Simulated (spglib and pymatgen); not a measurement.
This cell was written in a non-standard basis with a shifted origin.

```
CELL_PARAMETERS angstrom
     -2.49614     1.44990     3.24551
     -1.04075     8.23118    -1.57114
     -6.05990     0.55264     0.90545
ATOMIC_POSITIONS crystal
  Fe 0.64712 0.87314 0.14908
  Fe 0.76910 0.62918 0.64908
  Ge 0.20876 0.74986 0.14908
  Ge 0.91157 0.34424 0.64908
  Ge 0.50465 0.15808 0.14908
  Ge 0.20746 0.75246 0.64908
  Nd 0.85280 0.46178 0.14908
  Nd 0.56342 0.04054 0.64908
```

**Question.** Find the space group, the conventional cell and the occupied Wyckoff positions.

**Answer.** Orthorhombic, point group mmm, Pearson symbol oS16; the primitive cell holds 8 atoms. Sites, in one of the equivalent choices of origin:

Space group Cmcm (No. 63); a = 4.344 Å, b = 16.320 Å, c = 4.357 Å, α = 90.00°, β = 90.00°, γ = 90.00°

| atom | site | symmetry | x | y | z |
|---|---|---|---|---|---|
| Nd | 4c | m2m | 0.0000 | 0.1053 | 0.2500 |
| Fe | 4c | m2m | 0.0000 | 0.3110 | 0.2500 |
| Ge | 4c | m2m | 0.0000 | 0.4535 | 0.2500 |
| Ge | 4c | m2m | 0.0000 | 0.7493 | 0.2500 |

Coordinates from mp-1078997 of the Materials Project (computed, not measured). Worked out with spglib and pymatgen to 0.01 Å.
